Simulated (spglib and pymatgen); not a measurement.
Tm(Ni$_{2}$As)$_{2}$ in P4₂/mnm

Space group P4₂/mnm (No. 136); a = b = 7.1637 Å, c = 3.7190 Å, α = β = γ = 90.00°

| atom | site | symmetry | x | y | z |
|---|---|---|---|---|---|
| Tm | 2b | m.mm | 0.0000 | 0.0000 | 0.5000 |
| Ni | 8i | m.. | 0.0875 | 0.3453 | 0.0000 |
| As | 4g | m.2m | 0.2818 | 0.2818 | 0.5000 |

### Question
List all atoms of the conventional cell.

### Answer
14 atoms, in fractional coordinates:

```csv
atom,x,y,z
Tm,0.0000,0.0000,0.5000
Tm,0.5000,0.5000,0.0000
Ni,0.0875,0.3453,0.0000
Ni,0.1547,0.5875,0.5000
Ni,0.3453,0.0875,0.0000
Ni,0.4125,0.8453,0.5000
Ni,0.5875,0.1547,0.5000
Ni,0.6547,0.9125,0.0000
Ni,0.8453,0.4125,0.5000
Ni,0.9125,0.6547,0.0000
As,0.2182,0.7818,0.0000
As,0.2818,0.2818,0.5000
As,0.7182,0.7182,0.5000
As,0.7818,0.2182,0.0000
```

Structure: Materials Project mp-1104519, relaxed with DFT. Worked out with spglib and pymatgen to 0.01 Å.
